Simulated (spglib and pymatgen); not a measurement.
This cell was written in a non-standard basis with a shifted origin.

```cif
data_Ni4P4Ta5
_chemical_formula_sum 'Ni4 P4 Ta5'
_space_group_name_H-M_alt 'P 1'
_space_group_IT_number 1
_cell_length_a 13.99350
_cell_length_b 7.21274
_cell_length_c 9.89490
_cell_angle_alpha 133.309
_cell_angle_beta 45.000
_cell_angle_gamma 90.000
loop_
_space_group_symop_operation_xyz
  'x, y, z'
loop_
_atom_site_label
_atom_site_type_symbol
_atom_site_fract_x
_atom_site_fract_y
_atom_site_fract_z
_atom_site_occupancy
Ni1 Ni 0.95728 0.66164 0.02742 1
Ni2 Ni 0.65479 0.66164 0.85388 1
Ni3 Ni 0.13082 0.66164 0.07536 1
Ni4 Ni 0.43331 0.66164 0.24890 1
P1 P 0.28428 0.66164 0.75611 1
P2 P 0.80382 0.66164 0.34667 1
P3 P 0.59910 0.66164 0.23657 1
P4 P 0.48900 0.66164 0.86621 1
Ta1 Ta 0.84935 0.66164 0.87725 1
Ta2 Ta 0.23875 0.66164 0.22553 1
Ta3 Ta 0.17521 0.66164 0.61493 1
Ta4 Ta 0.54405 0.66164 0.55139 1
Ta5 Ta 0.91289 0.66164 0.48785 1
```

Q: Reduce this cell to its standard setting and name the space group.

A: Tetragonal, point group 4/m, Pearson symbol tI26; the primitive cell holds 13 atoms. Sites, in one of the equivalent choices of origin:

Space group I4/m (No. 87); a = b = 9.8949 Å, c = 3.5038 Å, α = β = γ = 90.00°

```json
[
 {"atom": "Ta", "site": "8h", "symmetry": "m..", "x": "0.1312", "y": "0.1947", "z": "0.0000"},
 {"atom": "Ta", "site": "2b", "symmetry": "4/m..", "x": "0.0000", "y": "0.0000", "z": "0.5000"},
 {"atom": "Ni", "site": "8h", "symmetry": "m..", "x": "0.3893", "y": "0.0868", "z": "0.0000"},
 {"atom": "P", "site": "8h", "symmetry": "m..", "x": "0.2402", "y": "0.4450", "z": "0.0000"}
]
```

Coordinates from mp-1104139 of the Materials Project (computed, not measured). Analysis: spglib and pymatgen, 0.01 Å.
